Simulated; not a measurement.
# Quick settings and what they miss: LaSi2Ir2 (P1, 10 atoms in the cell)

Self-consistent single point.

```
CELL_PARAMETERS angstrom
      4.20753     0.00000     0.00000
      0.00000     4.20753     0.00000
      0.00000     0.00000     9.95695
ATOMIC_POSITIONS crystal
  La 0.99220 0.49646 0.26037
  La 0.51674 0.97469 0.74637
  Si 0.47957 0.01441 0.13274
  Si 0.00801 0.49562 0.86680
  Si 0.51446 0.50031 0.49444
  Si 0.99026 0.99850 0.50661
  Ir 0.48372 0.01249 0.37717
  Ir 0.00436 0.47554 0.61426
  Ir 0.52571 0.52379 0.00161
  Ir 0.98496 0.00819 0.99962
```

Method of the run: r2SCAN, PAW files made with PBE (plane waves).

Base settings: basis.ecutwfc = 500 eV; kpoints.mp_grid.grid = 4 4 2; hamiltonian.xc = r2scan; hamiltonian.pseudopotentials = {kind: paw} (the program's default PAW files); scf.occupations.method = cold; scf.occupations.width = 0.136 eV.

Tight run (finer mesh or higher cutoff; not a proven limit): basis.ecutwfc: 500 eV → 700 eV; kpoints.mp_grid.grid: 4 4 2 → 6 6 3; scf.convergence.dr2_threshold: default (1e-07 eV) → 1e-09 eV. It gave Fermi level (on the code's own zero) 15.88 eV; pressure 1.22 GPa; largest force (vector length) 2.097 eV/Å.

Quick runs, as changes from the base:
- A: the base itself
- B: basis.ecutwfc: 500 eV → 300 eV; kpoints.mp_grid.grid: 4 4 2 → 3 3 3; scf.occupations.method: cold → fermi_dirac
- C: basis.ecutwfc: 500 eV → 250 eV; kpoints.mp_grid.grid: 4 4 2 → 2 2 2; scf.occupations.method: cold → methfessel_paxton
- D: basis.ecutwfc: 500 eV → 210 eV; kpoints.mp_grid.grid: 4 4 2 → 4 4 4; hamiltonian.xc: r2scan → lda; scf.occupations.method: cold → methfessel_paxton; scf.occupations.width: 0.136 eV → 0.5 eV; kpoints.mp_grid.shift: default → 0.5 0.5 0.5 [LDA (PW92)]
- E: basis.ecutwfc: 500 eV → 420 eV; kpoints.mp_grid.grid: 4 4 2 → 4 4 4; hamiltonian.xc: r2scan → lda; scf.occupations.method: cold → methfessel_paxton [LDA (PW92)]

Energies are extrapolated to zero smearing width, which holds to low order in the width alone.

Dashes: energy of D, E, another energy zero; count of D, E, another kind of functional, whose work the count does not hold.

† marks runs with another functional, U, potentials or spin treatment: their distance from the tight run is not a convergence error alone.

The count of work is k-points × plane waves × bands × iterations; it is no time. 

Pressures in the table are the program's without its Pulay estimate, at a fixed set of plane waves; the tight run's value above holds the estimate.

The starting cell comes from a database of computed structures (which also holds hypothetical and non-ambient phases and stackings), without a prior relaxation at this level. Its atoms were displaced at random from the sites of space group no. 129. Spin polarisation is off. In the base run, forces exceed 1 eV/Å. Without a gap this mesh is coarse (it stands for a supercell whose shortest vector is 17 Å).

```
run  energy less tight (meV/atom)  pressure less tight (GPa)  largest miss in a force vector (eV/Å)  count of work / tight
---  ----------------------------  -------------------------  -------------------------------------  ---------------------
A                            21.2                       0.15                                  0.322                   0.19
B                            60.8                      -4.34                                  0.529                  0.062
C                           401.7                     -30.97                                  0.771                  0.028
D†                              –                    -103.90                                  0.325                      –
E†                              –                      -6.32                                  0.303                      –
```

Among the runs at the tight run's level, the energy misses run from 21.2 to 401.7 meV/atom.

Left out of this page: 1 run of the series outside the window shown, repeating another row's setting, or not comparable.

Keys are those of the program.
